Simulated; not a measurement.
A user runs the unnamed code on BeBr2 (R-3m, 3 atoms in the cell) and asks whether the run is sound. The aim is a self-consistent single point with DFT, PBEsol, plane waves, default PAW files made with PBE.

Cell that was meant: a = 5.5083 Å, b = 5.5083 Å, c = 5.5083 Å, α = 35.91°, β = 35.91°, γ = 35.91°.

Part of the input:

Input for the unnamed code:
```yaml
scf:
  occupations:
    method: fermi_dirac
    width: 0.68 eV
output:
  forces: true
  eigenvalues: true
```

Log, with long lists cut:

```
WARN basis.ecutwfc = 420 eV, the default
WARN dft: RAYON_NUM_THREADS=1 ignored (pool sized by the plan → 1); use --threads N
   [... lines left out ...]
PAW frozen core: Br, regenerated for the run's functional, and the local potential with it
Initial density: superposition of atomic densities (neutral atoms: chi_scale 0, normalization atom), corrected by the library's trained network
Initial wavefunctions: pseudopotential atomic-orbital guess
Eigensolver: davidson
Functional: x = pbesol(κ = 0.804, μ = 0.12345679012345678), c = pbesol(β = 0.046)
SCF iter   1: F=—  HF=-5565.372586 eV  |F-HF|=—  |Δ(HF+E_count)|=         —  Δρ=3.73e-3  dr2=7.10e-3  ethr=1.77e-3  ⟨swp⟩=6.7  Hψ=7728  notcnv=0
all-band conjugate gradients solve this SCF's bands
preconditioner: auto → none
SCF iter   2: F=—  HF=-5565.371175 eV  |F-HF|=—  |Δ(HF+E_count)|=   1.41e-3  Δρ=1.77e-3  dr2=1.48e-3  ethr=4.44e-5  ⟨swp⟩=2.4  Hψ=2563  notcnv=0
SCF iter   3: F=—  HF=-5565.371127 eV  |F-HF|=—  |Δ(HF+E_count)|=   4.72e-5  Δρ=2.47e-4  dr2=2.17e-5  ethr=9.25e-6  ⟨swp⟩=2.4  Hψ=2008  notcnv=0
SCF iter   4: F=—  HF=-5565.371135 eV  |F-HF|=—  |Δ(HF+E_count)|=   7.42e-6  Δρ=6.53e-5  dr2=1.98e-6  ethr=1.36e-7  ⟨swp⟩=2.2  Hψ=2163  notcnv=0
SCF iter   5: F=—  HF=-5565.371136 eV  |F-HF|=—  |Δ(HF+E_count)|=   8.44e-7  Δρ=3.21e-5  dr2=1.28e-6  ethr=1.24e-8  ⟨swp⟩=2.3  Hψ=2008  notcnv=0
SCF iter   6: F=-5565.371135 eV  HF=-5565.371135 eV  |F-HF|=5.57e-8  |Δ(HF+E_count)|=   2.30e-7  Δρ=9.46e-6  dr2=8.55e-8  ethr=6.25e-10  ⟨swp⟩=5.1  Hψ=6297  notcnv=0
SCF 1 converged in 6 iterations: F = -5565.371135 eV  dr2 = 8.55e-8
Free energy (F): -5565.371135 eV
Internal energy: -5564.990717 eV  (E = F + TS)
E sigma→0 (E₀):  -5565.180926 eV
Entropy (-TS):   -0.380418 eV (-126.806 meV/atom)
Fermi energy:    8.897038 eV
--- Forces (eV/Å), atoms counted from 1 ---
  atom   1  Be    -0.00000000     0.00000000     0.00000000
  atom   2  Br     0.00000000    -0.00000002    -0.58595055
  atom   3  Br     0.00000000     0.00000002     0.58595055
--- Stress (GPa, compression-positive) ---
        8.377210      -0.000000       0.000000
        0.000000       8.377210       0.000000
        0.000000       0.000000      17.701456
  P = ⅓ Tr σ = 11.4853 GPa (114.853 kbar)
  The stress holds the Pulay correction. Without it, at fixed plane waves, as pw.x and ABINIT print it: P = 11.4602 GPa
```

**Question.** Is this run sound? If not, what is wrong?

**Answer.** The run is not sound. The fault is a smearing width that is far too large. A width of many tenths of an electronvolt moves electrons far across the Fermi level or the gap, and the free energy and its derivatives carry a large smearing term. To fix it, use a width small against the gap or band features. The run converged in 6 iterations without an error; against the sound input the free energy falls by 26.4 meV/atom, the pressure goes from 11.35 to 11.49 GPa, the largest force goes from 0.565 to 0.586 eV/Å and the gap on the mesh goes from 2.846 to 2.876 eV.

The sound input it was made from differs as follows (other fixes are possible):
```diff
-    width: 0.68 eV
+    width: 0.1 eV
```

With that input, the run converged in 7 iterations: free energy E − TS (on the zero of these files) -5565.2919 eV; gap on the k-point mesh 2.85 eV; pressure 11.35 GPa; largest force (vector length) 0.565 eV/Å (DFT, PBEsol, plane waves, default PAW files made with PBE).

On the sound input: the starting cell was generated: these elements placed on a structure prototype, without a prior relaxation; it need not be a known phase or ordering of this composition. With a pressure of about 11 GPa the cell is away from its equilibrium volume at this level. The unnamed code's pressure includes its estimate of the finite-basis (Pulay) stress.
